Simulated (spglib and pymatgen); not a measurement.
**CsPH$_{2}$O$_{4}$: one structure**

Space group P2₁/c (No. 14); a = 4.8750 Å, b = 6.2615 Å, c = 15.7058 Å, α = 90.00°, β = 106.62°, γ = 90.00°

```csv
atom,site,symmetry,x,y,z
Cs,4e,1,0.2394,0.2477,0.3824
H,4e,1,0.8188,0.2439,0.0727
H,4e,1,0.4627,0.4850,0.2375
P,4e,1,0.2913,0.2377,0.1310
O,4e,1,0.5266,0.2437,0.0870
O,4e,1,0.0019,0.2473,0.0547
O,4e,1,0.2932,0.0450,0.1892
O,4e,1,0.2855,0.4491,0.1847
```

Primitive lattice vectors (Å):
```
 4.8750   0.0000   0.0000
 0.0000   6.2615   0.0000
-4.4920   0.0000  15.0497
```

Task: Compute the reciprocal basis b1, b2, b3 (a_i·b_j = 2π δ_ij).

Result: rows in 1/Å:
```
1.2888  0.0000  0.3847
0.0000  1.0035  0.0000
0.0000  0.0000  0.4175
```

Zone volume 0.5400 Å⁻³.

Task: Reduce the Γ-centred 10×8×4 Monkhorst–Pack mesh by symmetry and time reversal: how many points are left?

Result: 110 of 320.

The structure is the DFT-relaxed one (GGA, GGA+U or r2SCAN) of Materials Project entry mp-1197651. Analysis: spglib and pymatgen, 0.01 Å.
